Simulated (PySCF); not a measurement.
Gas-phase reaction: 6 CF4 + C4H6 (butadiene) ⇌ 4 C2F6 + C2H6

Energies from PySCF, thermal terms from the rigid-rotor harmonic-oscillator model, ideal gas at 1 bar. † marks an energy on the PBE0/def2-TZVP geometry and frequencies; other levels use their own. 6-31G* has spherical d functions here. All species are closed-shell singlets. B3LYP is the form with VWN-RPA correlation.

```csv
level,"ΔH°(298 K), kJ"
B3LYP/6-31G*,13
HF/def2-TZVP†,[?]
PBE/def2-SVP,13
PBE0/def2-QZVP†,[?]
PBE0/def2-TZVP,24
ωB97M-V/def2-TZVP†,[?]
```

Q: Some entries are withheld; supply them.

A: 
- HF/def2-TZVP†, ΔH°(298 K), kJ: 102
- PBE0/def2-QZVP†, ΔH°(298 K), kJ: 28
- ωB97M-V/def2-TZVP†, ΔH°(298 K), kJ: 8
